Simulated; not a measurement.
A thermal frame of composition Li3Si, cell Li48Si16, first heated far above this temperature, then brought to it, held near 10 GPa [in the run: it was liquid; mean temperature 1254 K (target 1250 K); density 1.54 g/cm³, volume -22 % from the start cell's; mean pressure 10.6 GPa against a target of 10], from MD with PBE at 1250 K. Method: r2SCAN (plane waves, PAW).

```
Item                                              Result
-----------------  -------------------------------------
plane-wave cutoff                                 500 eV
k-points                      one point, (1/4, 1/4, 1/4)
Fermi-Dirac width                               0.108 eV
spin               not polarised; no spin-orbit coupling
```

A check of the k-sampling: on the last frame of the same run a denser mesh moved the PBE forces by 0.045 eV/Å rms, the static pressure by 0.00 GPa and the free energy by 1 meV/atom.

```xyz
64
Lattice="9.4575 0.0000 0.0000 0.0000 9.4575 0.0000 0.0000 0.0000 9.4575" Properties=species:S:1:pos:R:3 pbc="T T T"
Li     1.5842     0.1249     6.5314
Li     4.1166     4.2528     9.0808
Li     0.6131    -5.1548    11.9448
Li     0.3608    -8.0534     5.3533
Li     6.2814     8.1732    10.5438
Li     6.0909    12.1820     3.3823
Li     5.5511     6.9519    -3.0982
Li     5.4983     5.7384    11.4004
Li     8.4883    -5.5395     7.0538
Li     0.6391     7.2535     7.1045
Li     7.7030     2.8809    -0.7698
Li     6.3555     7.4979     4.1378
Li     4.0981    -1.5371     9.5949
Li     7.7762     1.2532     6.8930
Li     5.7716    11.4792    -3.3538
Li     3.9668     1.4746     3.1985
Li     4.5100     4.5989    -2.6057
Li    -5.5884    10.5524    10.2539
Li     7.8544     5.5758    12.4409
Li    -0.6102     1.2320     2.5855
Li     0.5200     0.2973    10.0881
Li     5.0978     9.3862     4.7973
Li     2.9956    -3.4657    10.4705
Li     9.1197     0.1593     8.0659
Li    -1.6696     7.4496    -0.9130
Li     8.0691     8.1705    11.6812
Li    -0.6846     2.8182     1.4680
Li    13.7915    -3.4773     4.4852
Li     1.8786     2.8711     4.3187
Li     5.8975     3.2204     1.0556
Li    -1.8358    10.2008     4.4759
Li    10.8937    -0.5193     2.3742
Li    13.6232     3.4709     4.5816
Li     6.3099     4.0826     8.1620
Li     0.5857     5.1121     8.6553
Li     1.4554     3.5817     9.7348
Li     2.2452    -6.1188    -2.4431
Li     2.9779    -3.0687     8.1157
Li     2.6846     1.7818     8.6526
Li     3.9906     9.3040     7.2237
Li     1.1106     4.1934    14.9425
Li    -2.0766    -3.4578     6.8733
Li    -3.5485    -0.6202     7.8987
Li     9.5826     6.9998     0.6906
Li     2.0933     9.9035    13.5852
Li     8.8501     6.0039     4.9942
Li     2.5836     8.1548     4.9945
Li     1.9296    -2.8937     3.4533
Si     1.7373     1.8617     1.6653
Si     5.4618    11.0539    -0.9554
Si    -1.5306     8.3825     6.2619
Si     3.3810     3.4705    11.2006
Si    -0.9230     3.1243     4.4609
Si     7.4703    10.1823    10.1539
Si    11.2385    -1.3461    -0.3786
Si    10.0046     2.1663     7.7231
Si     9.2573     8.5386     4.3106
Si     5.9213     0.3983     2.7057
Si     3.4693     1.5825     5.7568
Si     6.6308     4.6169     4.9579
Si     2.3068     5.6325     5.8361
Si     4.2687     8.2156     2.7437
Si     7.7978     5.2396     0.7699
Si     5.3915    -3.2581    -0.6338
```

Problem. Give the forces on atoms 11, 19, 24, 28, 41, 60 (eV/Å), the static pressure (no kinetic part).

Solution. 
```json
[
 {"atom": "Li11", "Fx Fy Fz": "0.776 -1.432 1.548"},
 {"atom": "Li19", "Fx Fy Fz": "0.188 -0.445 0.569"},
 {"atom": "Li24", "Fx Fy Fz": "-0.175 -1.441 0.587"},
 {"atom": "Li28", "Fx Fy Fz": "-0.054 0.032 -0.619"},
 {"atom": "Li41", "Fx Fy Fz": "-3.563 -2.023 -0.319"},
 {"atom": "Si60", "Fx Fy Fz": "-0.557 0.091 0.575"}
]
```
- static pressure (no kinetic part) = 9.06 GPa
